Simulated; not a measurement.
SiC (wurtzite, 2H), cut as (11-20) film, 6 layers, bare, biaxial strain +1.5 %. Cell contents Si12C12; atoms relaxed. k-points: Γ-centred 5×5×1 mesh; occupations: Fermi-Dirac, 0.020 eV; spin polarisation not allowed. No spin-orbit coupling.

 The relaxation kept the symmetry of its start, so a lower minimum of less symmetry isn't excluded. The in-plane lattice is held at the strain named. The smallest surface cell admits no reconstruction.

Q: What electronic structure (gap or metallic character, levels against vacuum) and energy does PBE give?

A: 
| Item | Value |
|---|---|
| electronic character | not metallic |
| Kohn-Sham band gap | 1.56 eV |
| character of the gap on the mesh and a band path of the cell's zone | indirect |
| k-point of the valence-band top (reciprocal lattice units) | (0.000, 0.000, 0.000) |
| k-point of the conduction-band bottom (reciprocal lattice units) | (-0.500, -0.375, 0.000) |
| depth of the highest filled level under the vacuum level | 5.46 eV |
| depth of the lowest empty level under the vacuum level | 3.90 eV |
| weight of the highest filled level on the outer atoms | 0.72 |
| weight of the lowest empty level on the outer atoms | 0.70 |
| hole mass of the top band at the zone centre | 1.4 mₑ along the first reciprocal vector, 1.8 mₑ along the second reciprocal vector |
| excess energy per atom over the reference cells C2Si2 | 0.363 eV/atom |
| excess energy per area of one face | 2.50 J/m² |
| change of bonding against the cut | none |
| number of neighbours within 2.235 Å | 3 for 8 atoms, 4 for 16 atoms |
| mean C-Si distance (least to greatest) | 1.884 Å (1.762 to 1.949) |
